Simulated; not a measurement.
**V_F in InF3 (R-3c): charge-transition levels and formation energies**

Aim: at which Fermi levels does V_F in InF3 (R-3c) change its charge? The model is a cell of 64 host atoms with 1 F taken out.

Main program and level: unnamed code; place-levels on PBEsol runs: charge-transition levels and formation energies with image-charge correction and potential alignment at the atomic sites.

This is a report of a sequence of runs, with most program output left out.

**1. The starting structure**

The cell holds 63 atoms: 16 In and 47 F. Cell: a = 11.500 Å, b = 11.500 Å, c = 11.500 Å, α = 55.9°, β = 55.9°, γ = 55.9°. It derives from InF3 (space group R-3c). Nearest the centre at fractional (0.313, 0.437, 0.625): In10 at 2.08 Å, In56 at 2.08 Å, F18 at 2.93 Å, F12 at 2.93 Å, F11 at 2.93 Å, F35 at 2.93 Å, F15 at 2.95 Å, F29 at 2.95 Å.

Structure file:

```xyz
63
Lattice="5.3935 3.1140 9.6680 -5.3935 3.1140 9.6680 0.0000 -6.2279 9.6680" Properties=species:S:1:pos:R:3 pbc="T T T"
In    0.0000    0.0000    0.0000
In    0.0000    0.0000    7.2510
F     1.6810   -0.2024    8.4595
F    -1.0158   -1.3546    8.4595
F     0.6652   -1.5570    6.0425
F     1.0158    1.3546    6.0425
F    -1.6810    0.2024    6.0425
F    -0.6652    1.5570    8.4595
In    0.0000   -3.1140    4.8340
In    0.0000   -3.1140   12.0850
F     1.6810   -3.3163   13.2935
F    -1.0158   -4.4686   13.2935
F     0.6652   -4.6709   10.8765
F     1.0158   -1.7594   10.8765
F    -1.6810   -2.9116   10.8765
In   -2.6968    1.5570    4.8340
In   -2.6968    1.5570   12.0850
F    -1.0158    1.3546   13.2935
F    -3.7125    0.2024   13.2935
F    -2.0315    0.0000   10.8765
F    -1.6810    2.9116   10.8765
F    -4.3778    1.7594   10.8765
F    -3.3620    3.1140   13.2935
In   -2.6968   -1.5570    9.6680
In   -2.6968   -1.5570   16.9190
F    -1.0158   -1.7594   18.1275
F    -3.7125   -2.9116   18.1275
F    -2.0315   -3.1140   15.7105
F    -1.6810   -0.2024   15.7105
F    -4.3778   -1.3546   15.7105
F    -3.3620    0.0000   18.1275
In    2.6968    1.5570    4.8340
In    2.6968    1.5570   12.0850
F     4.3778    1.3546   13.2935
F     1.6810    0.2024   13.2935
F     3.3620    0.0000   10.8765
F     3.7125    2.9116   10.8765
F     1.0158    1.7594   10.8765
F     2.0315    3.1140   13.2935
In    2.6968   -1.5570    9.6680
In    2.6968   -1.5570   16.9190
F     4.3778   -1.7594   18.1275
F     1.6810   -2.9116   18.1275
F     3.3620   -3.1140   15.7105
F     3.7125   -0.2024   15.7105
F     1.0158   -1.3546   15.7105
F     2.0315    0.0000   18.1275
In    0.0000    3.1140    9.6680
In    0.0000    3.1140   16.9190
F     1.6810    2.9116   18.1275
F    -1.0158    1.7594   18.1275
F     0.6652    1.5570   15.7105
F     1.0158    4.4686   15.7105
F    -1.6810    3.3163   15.7105
F    -0.6652    4.6709   18.1275
In    0.0000    0.0000   14.5020
In    0.0000    0.0000   21.7530
F     1.6810   -0.2024   22.9615
F    -1.0158   -1.3546   22.9615
F     0.6652   -1.5570   20.5445
F     1.0158    1.3546   20.5445
F    -1.6810    0.2024   20.5445
F    -0.6652    1.5570   22.9615
```

Screening for the image-charge correction: ε∞ = (2.34, 2.34, 2.39), ε0 = (6.02, 6.02, 6.89), computed on the host (DFPT, PBEsol).

The cell's shortest repeat is 10.8 Å.

**2. What was run first**

A transition level is the Fermi level at which two charge states cost the same, so each charge needs its own total energy, at its own relaxed structure.

Each atom starts 0.05 Å or so off its site in a random direction: a symmetric start keeps its symmetry, and would miss off-centre moves and Jahn–Teller distortions. Forces are taken at one point at (¼, ¼, ¼). The cell holds 1 electron more than the neutral one, with a uniform background that keeps it neutral on the whole.

One of the inputs; charge, spin and start change from state to state.

qm1.relax/input.yaml

```yaml
crystal:
  lattice:
    - [2.69676967, 1.5569807, 4.83400227]
    - [-2.69676967, 1.5569807, 4.83400227]
    - [0.0, -3.11396139, 4.83400227]
  atoms:
    - { symbol: In, position: [0.0, 0.0, 0.0] }
    - { symbol: In, position: [0.5, 0.5, 0.5] }
    - { symbol: F, position: [0.87334069, 0.25, 0.62665931] }
    - { symbol: F, position: [0.25, 0.62665931, 0.87334069] }
    - { symbol: F, position: [0.37334069, 0.12665931, 0.75] }
    - { symbol: F, position: [0.75, 0.37334069, 0.12665931] }
    - { symbol: F, position: [0.12665931, 0.75, 0.37334069] }
    - { symbol: F, position: [0.62665931, 0.87334069, 0.25] }
  supercell: [2, 2, 2]
  defects: [{ vacancy: 15 }]
total_charge: -1
basis:
  ecutwfc: 420
  xc_grid: 2
hamiltonian:
  xc: pbesol
kpoints:
  mp_grid: { grid: [1, 1, 1], shift: [0.25, 0.25, 0.25] }
scf:
  occupations: { method: fixed }
  max_iter: 60
output:
  forces: true
  charged_corrections: { epsilon: [2.34, 2.34, 2.39], static_epsilon: [6.02, 6.02, 6.89] }
relax:
  f_tol: 0.01
  max_steps: 80
  random_displacement: { amplitude: 0.05, seed: 7769 }
checkpoint:
  write: "../qm1.relax.run"
  compress: false
  write_wavefunctions: true
  write_every: 100000
```

Run with:

```
> dft run input.yaml --threads 4 --pin off --max-ram 6594MiB --backend cpu --events-out ev --progress --plain --runs-dir out
```

Defect states can disperse in a cell of this size, so the energy is taken again at a 2×2×2 shifted mesh, on the relaxed structure.

The run of this state that the levels use, under PBEsol:

qm1.point/input.yaml

```yaml
crystal:
  checkpoint: "../qm1.relax.run"
  host: checkpoint
total_charge: -1
basis:
  ecutwfc: 420
  xc_grid: 2
hamiltonian:
  xc: pbesol
kpoints:
  mp_grid: { grid: [2, 2, 2], shift: [0.5, 0.5, 0.5] }
scf:
  occupations: { method: fermi_dirac, width: 0.01 }
  max_iter: 60
output:
  forces: true
  eigenvalues: true
  charged_corrections:
    epsilon: [2.34, 2.34, 2.39]
    static_epsilon: [6.02, 6.02, 6.89]
    defect_position: [0.302145, 0.447855, 0.625]
  eigenstates: { localisation: true }
  populations: true
  band_densities: [{ bands: [v1, v1] }, { bands: [c1, c1] }]
  write_density: true
  write_potential: true
  volumetric_format: npy
  elf: true
checkpoint:
  read: "../qm1.relax.run"
  write: "../qm1.point.run"
  compress: false
  write_wavefunctions: false
  write_every: 100000
```

Relaxations under PBEsol at one point at (¼, ¼, ¼); times on 4 threads of Intel Xeon Platinum 8488C (Sapphire Rapids), shared host:

| charge | moment (μB) | occupations | outcome | steps | largest displacement against the far atoms (Å) | time |
| --- | --- | --- | --- | --- | --- | --- |
| −1 | 0 | fixed | converged | 10 | 0.49 | 1.7 min |
| 0 | 1 | fixed | converged | 8 | 0.25 | 2.9 min |
| +1 | 0 | fixed | converged | 6 | 0.32 | 76 s |

Single points under PBEsol at a 2×2×2 shifted mesh; times on 4 threads of Intel Xeon Platinum 8488C (Sapphire Rapids), shared host:

| charge | moment (μB) | occupations | outcome | time |
| --- | --- | --- | --- | --- |
| −1 | 0 | fermi-dirac | converged | 70 s |
| 0 | 1 | fermi-dirac | converged | 2.9 min |
| +1 | 0 | fermi-dirac | converged | 59 s |

Distances (Å) from the ideal centre to the nearest atoms after relaxation with PBEsol:

| charge | moment (μB) | 1. | 2. | 3. | 4. | 5. | 6. |
| --- | --- | --- | --- | --- | --- | --- | --- |
| −1 | 0 | In 1.60 | In 1.62 | F 2.78 | F 2.80 | F 2.83 | F 2.84 |
| 0 | 1 | In 2.32 | In 2.32 | F 2.84 | F 2.84 | F 2.85 | F 2.85 |
| +1 | 0 | In 2.39 | In 2.40 | F 2.81 | F 2.81 | F 2.83 | F 2.83 |

**3. Placing the levels, PBEsol**

A charged cell interacts with its images and the background, and its potential has another zero than the host's. place-levels removes the first by a point-charge model, screened by the static dielectric constant since the ions have relaxed around the charge, and the second by comparing potentials at atoms far from the defect.

The host is a run of the defect-free crystal in the same cutoffs, grids and k-points, so that basis and sampling errors cancel in part in the differences. The host is run in a cell of 8 atoms on a matching mesh. Its band edges are searched through the zone by a band path, so the gap is smaller than, or equal to, that on the mesh. Chemical potentials are energies per atom of F (F2 molecule), run with the same functional and cutoff.

levels.point.yaml

```yaml
host:
  run: host.point.run
states: [qm1.point.run, q0_M1.point.run, qp1.point.run]
geometry_from:
  qm1.point.run: qm1.relax.run
  q0_M1.point.run: q0_M1.relax.run
  qp1.point.run: qp1.relax.run
  host.point.run: host.relax.run
chemical_potentials:
  F:
    energy: -797.642924
    dataset: <sha256 of the dataset>
```

Run with:

```
> dft place-levels levels.point.yaml -- --threads 4 --pin off --max-ram 6594MiB
```

Wall time 0.18 s (4 threads of Intel Xeon Platinum 8488C (Sapphire Rapids), shared host).

Levels between the charges placed, in eV above the valence top:

|  | gap (eV) | (+1/0) | (0/−1) |
| --- | --- | --- | --- |
| PBEsol | 4.17 | 4.22 | 3.63 |

Corrections by state:

| charge | moment (μB) | image terms and alignment (eV) | band filling (eV) | ε used | over the lowest of its charge, as the program ranks them, band filling apart (eV) |
| --- | --- | --- | --- | --- | --- |
| +1 | 0.0 | 0.214 | - | principal values (6.02, 6.02, 6.89) | 0.000 |
| 0 | 1.0 | 0.000 | -0.002 | - | 0.000 |
| −1 | 0.0 | 0.342 | - | principal values (6.02, 6.02, 6.89) | 0.000 |

From the program's caveats on the states, each cut to its opening words:

- charge +1, −1: how wide its charge is, is not read beside other atoms or cores, and a band state would take no correction
- charge +1: its alignment with the host at atomic sites is doubtful: the mean over the far sites moves by +0.0516 eV from their farther parts to their nearer, more than [...]
- charge +1: its displacements don't fall off away from the defect: farther atoms stand 0.072 Å off the host's places
- charge 0 (1 μB): a band-filling correction moves a carrier to the host's band edge, which changes its energy by -0.002 eV
- charge 0 (1 μB): its displacements don't fall off away from the defect: farther atoms stand 0.057 Å off the host's places
- charge 0 (1 μB): its moments are held at its close (magnetization.spin_locking), by a field of 0.187 eV a Bohr magneton, and its energy and levels are of the state that this [...]
- charge −1: its alignment with the host at atomic sites is doubtful: the mean over the far sites moves by -0.0857 eV from their farther parts to their nearer, more than [...]
- charge −1: its displacements don't fall off away from the defect: farther atoms stand 0.087 Å off the host's places

Chemical potentials of the elements' reference phases, run alike. Formation energy by charge state (elemental references; gap 4.17 eV):

| charge | at valence top (eV) | at conduction bottom (eV) | correction included (eV) |
| --- | --- | --- | --- |
| +1 | 0.66 | 4.84 | 0.21 |
| 0 | 4.88 | 4.88 | 0.00 |
| −1 | 8.51 | 4.34 | 0.34 |

(Fermi level (eV), lowest formation energy (eV)): (0.00, 0.66), (0.38, 1.04), (0.76, 1.42), (1.14, 1.80), (1.52, 2.18), (1.90, 2.56), (2.28, 2.94), (2.66, 3.32), (3.04, 3.70), (3.42, 4.08), (3.79, 4.46), (4.17, 4.34)

Transition levels lie at 3.93 eV (+1/−1) above the valence top. The step +1/−1 skips a computed charge state: negative-U behaviour.

**4. Effect of the sampling**

The relaxations' own energies give the levels at their sampling, for comparison.

levels.relax_mesh.yaml

```yaml
host:
  run: host.relax.run
states: [qm1.relax.run, q0_M1.relax.run, qp1.relax.run]
chemical_potentials:
  F:
    energy: -797.642924
    dataset: <sha256 of the dataset>
```

Run with:

```
> dft place-levels levels.relax_mesh.yaml -- --threads 4 --pin off --max-ram 6594MiB
```

Run time: 0.1 s. Hardware: 4 threads.

Levels between neighbouring charges, in eV above the valence top:

|  | gap (eV) | (+1/0) | (0/−1) |
| --- | --- | --- | --- |
| one point at (¼, ¼, ¼) | 4.17 | 3.88 | 3.85 |
| a 2×2×2 shifted mesh | 4.17 | 4.22 | 3.63 |

Going from one point at (¼, ¼, ¼) to a 2×2×2 shifted mesh moves formation energies against the elements by up to 0.34 eV; band-filling terms, which differ between samplings, are in these energies.

**5. A changed set-up**

In this try the input is made faulty on purpose, to show what that does.

A choice is tested by changing it alone.

levels.try0.yaml is levels.point.yaml with these lines changed:

```diff
+epsilon: 1.0001
+static_epsilon: 1.0001
```

Run with:

```
> dft place-levels levels.try0.yaml -- --threads 4 --pin off --max-ram 6594MiB
```

Wall time 0.17 s (4 threads of Intel Xeon Platinum 8488C (Sapphire Rapids), shared host).

The change: no screening of the image charge.

Levels in eV above the valence top; the changed ones are not the defect's:

|  | gap (eV) | (+1/0) | (0/−1) |
| --- | --- | --- | --- |
| changed | 4.17 | 3.04 | 4.60 |
| as set up | 4.17 | 4.22 | 3.63 |

The largest shift is 1.18 eV, band-filling terms included.

**6. What came out**

| Quantity | Value |
| --- | --- |
| gap of the host | 4.17 eV (PBEsol) |
| level (plus 1/0) | 4.22 eV above the valence top, past the conduction bottom, not a change between lowest states (4.22 eV above the valence top without the band-filling term) |
| level (0/minus 1) | 3.63 eV above the valence top, not a change between lowest states (3.63 eV above the valence top without the band-filling term) |
| level (plus 1/minus 1) | 3.93 eV above the valence top |
| lowest of the charges placed, just above the valence top (0.02 eV) | +1 |
| lowest of the charges placed, just below the conduction bottom (0.02 eV) | −1 |
| lowest formation energy at mid-gap of the charges run, elemental references | 2.75 eV |

Of the charges placed (−1, 0 and +1), the lowest changes at 3.93 eV (+1/−1) above the valence top, in a gap of 4.17 eV. (+1/−1) passes over charge 0, which lies 0.29 eV above the two there; a lower structure or spin state of it, if missed, would change that. Charges above +1 and below −1 were not placed, so these runs say nothing of levels that involve them. States placed: +1 at 0 μB; 0 at 1 μB; −1 at 0 μB. Other spin states or structures, where not listed, weren't placed. Going from one point at (¼, ¼, ¼) to a 2×2×2 shifted mesh moves formation energies against the elements by up to 0.34 eV; band-filling terms, which differ between samplings, are in these energies. The program doubts the alignment of potentials for at least one state, a sign that the cell is small. What this leaves open: PBEsol makes the gap too small and tends to spread out bound carriers; where a gas molecule sets a chemical potential or the host's formation energy, its binding is uncorrected; spin–orbit coupling, which can matter with heavy atoms, is left out; force components of up to 0.18 eV/Å remain in a run at the final settings.

[Logs are printed without paths, hosts, clocks, repeated set-up lines and the standing remarks that a program may print on its own settings, such as how far it seeks lower states.]

[Hosts, paths, dates, database ids (printed as entryN), source tags and the programs' standing remarks are cut or masked in the printed files.]

[Where a table of states has a column of steps, it counts the stored structures, which are thinned; the runs took as many ionic steps or more.]

[A defect's name tells the site on which it was built; relaxed atoms can leave that site.]

[For some hosts the program warned that the k-mesh of the response run may be too coarse for force constants and the static dielectric constant; such warnings are not shown here.]
